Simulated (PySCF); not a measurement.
Gas-phase reaction: 3 Ge3H8 + 4 OH ⇌ Ge(OH)4 + 4 Ge2H6

Computed with PySCF and rigid-rotor harmonic-oscillator thermochemistry at 1 bar. † marks an energy on the PBE0/def2-TZVP geometry and frequencies; other levels use their own. 6-31G* has spherical d functions here. Open shells (unrestricted): OH (multiplicity 2, electronic degeneracy 4); the rest are closed-shell singlets. Spin-orbit splitting is ignored; it lowers the true energy and changes the entropy of OH. B3LYP is the form with VWN-RPA correlation. Ge: all electrons, no relativistic terms. Ge(OH)4: computed as isolated molecules; such fragments, hydroxides, amides, oligomers or adducts are transient or little studied in the gas. The harmonic model lacks anharmonicity and excited electronic states, which grow with temperature; levels with a mode under 35 cm⁻¹ are left out. Internal rotation in Ge3H8, Ge(OH)4, Ge2H6 is treated as a harmonic vibration of one conformer, which makes the entropy rough.

ΔH° and ΔS° at 298 K: B3LYP/def2-TZVP† -1138 kJ, -344 J/K; HF/6-31G* -727 kJ, -348 J/K; M06-2X/def2-TZVP† -1251 kJ, -344 J/K; PBE/def2-SVP -1216 kJ, -345 J/K; PBE0/def2-QZVP† -1140 kJ, -344 J/K; PBE0/def2-TZVP -1138 kJ, -344 J/K.

Task: With the heat capacities included, give log10 K (1 bar) at 500, 1000, 1200, 1600, 2000 K from B3LYP/def2-TZVP†, HF/6-31G*, M06-2X/def2-TZVP†, PBE/def2-SVP, PBE0/def2-QZVP†, PBE0/def2-TZVP.

Result: 
```csv
T (K),B3LYP/def2-TZVP†,HF/6-31G*,M06-2X/def2-TZVP†,PBE/def2-SVP,PBE0/def2-QZVP†,PBE0/def2-TZVP
500,100.8,57.6,112.6,108.8,101.0,100.8
1000,41.1,19.3,47.0,45.1,41.2,41.1
1200,31.1,13.0,36.1,34.5,31.2,31.1
1600,18.7,5.0,22.4,21.3,18.8,18.8
2000,11.3,0.3,14.3,13.4,11.4,11.3
```
